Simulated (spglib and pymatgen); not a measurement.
# CsCu4S3 in P4/mmm

Space group P4/mmm (No. 123); a = b = 3.969 Å, c = 9.689 Å, α = β = γ = 90.00°

| atom | site | symmetry | x | y | z |
|---|---|---|---|---|---|
| Cs | 1b | 4/mmm | 0.0000 | 0.0000 | 0.5000 |
| Cu | 4i | 2mm. | 0.0000 | 0.5000 | 0.1493 |
| S | 2h | 4mm | 0.5000 | 0.5000 | 0.2711 |
| S | 1a | 4/mmm | 0.0000 | 0.0000 | 0.0000 |

In the conventional cell, repeated periodically, the S atom at (0.5000, 0.5000, 0.2711) of the first cell is replaced by Sc; no atom relaxes.

Which space group has the crystal after this change?

Tetragonal, point group 4mm (order 8, from 16), Pearson symbol tP8. (No energy is implied.) Sites in one of the equivalent settings:

Space group P4mm (No. 99); a = b = 3.9694 Å, c = 9.6894 Å, α = β = γ = 90.00°

```json
[
 {"atom": "Cs", "site": "1a", "symmetry": "4mm", "x": "0.0000", "y": "0.0000", "z": "0.5000"},
 {"atom": "Cu", "site": "2c", "symmetry": "2mm.", "x": "0.0000", "y": "0.5000", "z": "0.1493"},
 {"atom": "Cu", "site": "2c", "symmetry": "2mm.", "x": "0.0000", "y": "0.5000", "z": "0.8507"},
 {"atom": "S", "site": "1b", "symmetry": "4mm", "x": "0.5000", "y": "0.5000", "z": "0.7289"},
 {"atom": "Sc", "site": "1b", "symmetry": "4mm", "x": "0.5000", "y": "0.5000", "z": "0.2711"},
 {"atom": "S", "site": "1a", "symmetry": "4mm", "x": "0.0000", "y": "0.0000", "z": "0.0000"}
]
```

The structure is the DFT-relaxed one (GGA, GGA+U or r2SCAN) of Materials Project entry mp-7785. Worked out with spglib and pymatgen to 0.01 Å.
